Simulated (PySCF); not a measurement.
Gas-phase reaction: (HBO2)3 + 3 H2 + 3 O ⇌ 3 B(OH)3

Computed with PySCF and rigid-rotor harmonic-oscillator thermochemistry at 1 bar. S°(298 K) at PBE0/def2-TZVP differs from the NASA 1993 table for (HBO2)3 (+10 J/mol/K); whether the harmonic model or the table's entry is off was not settled. † marks an energy on the PBE0/def2-TZVP geometry and frequencies. MP2 and CCSD(T) freeze the core. Open shells (unrestricted): O (multiplicity 3, electronic degeneracy 9); the rest are closed-shell singlets. Spin-orbit splitting is ignored; it lowers the true energy and changes the entropy of O. B3LYP is the form with VWN-RPA correlation. MP2 isn't extrapolated to the basis-set limit; its ΔH°(298 K) is -1456.2 kJ in def2-SVP and -1555.0 kJ in def2-TZVPP. CCSD(T) isn't extrapolated to the basis-set limit. The harmonic model lacks anharmonicity and excited electronic states, which grow with temperature; levels with a mode under 35 cm⁻¹ are left out. Internal rotation in (HBO2)3, B(OH)3 is treated as a harmonic vibration of one conformer, which makes the entropy rough.

| level | ΔE electronic, kJ | ΔH°(298 K), kJ | ΔS°(298 K), J/K | ΔG°(1200 K), kJ |
|---|---|---|---|---|
| B3LYP/def2-TZVP† | -1544 | -1456 | -423 | -917 |
| CCSD(T)/def2-SVP† | -1447 | -1360 | -423 | -820 |
| HF/def2-TZVP† | -936 | -848 | -423 | -309 |
| MP2/def2-SVP† | -1543 | -1456 | -423 | -916 |
| PBE/def2-TZVP† | -1655 | -1567 | -423 | -1028 |
| LDA/def2-TZVP† | -1964 | -1877 | -423 | -1337 |
| ωB97X-V/def2-TZVP† | -1564 | -1476 | -423 | -937 |
ΔH° is lowest at LDA/def2-TZVP† and highest at HF/def2-TZVP†. No reference value is set beside these.
